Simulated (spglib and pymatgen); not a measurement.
## Sm3Os: a form to analyse

```
Sm3Os
1.0
    7.43364     0.00000     0.00000
    0.00000     9.35095     0.00000
    0.00000     0.00000     6.51080
Sm Os
12 4
Cartesian
  5.00433   0.61267   2.13632
  2.42931   8.73828   4.37448
  6.14613   8.73828   5.39172
  1.28751   0.61267   1.11908
  1.28751   4.06280   1.11908
  6.14613   5.28815   5.39172
  2.42931   5.28815   4.37448
  5.00433   4.06280   2.13632
  4.04948   2.33774   5.64148
  3.38416   7.01321   0.86932
  7.10098   7.01321   2.38608
  0.33266   2.33774   4.12472
  6.59654   2.33774   0.25067
  0.83710   7.01321   6.26013
  4.55392   7.01321   3.50607
  2.87972   2.33774   3.00473
```

**Question.** Compute the reciprocal basis b1, b2, b3 (a_i·b_j = 2π δ_ij).

**Answer.** rows in 1/Å:
```
0.8452  0.0000  0.0000
0.0000  0.6719  0.0000
0.0000  0.0000  0.9650
```

Zone volume 0.5481 Å⁻³.

**Question.** How many irreducible k-points remain of a Γ-centred 6×4×6 mesh, with time reversal?

**Answer.** 48 of 144.

The structure is the DFT-relaxed one (GGA, GGA+U or r2SCAN) of Materials Project entry mp-1190029. Analysis: spglib and pymatgen, 0.01 Å.
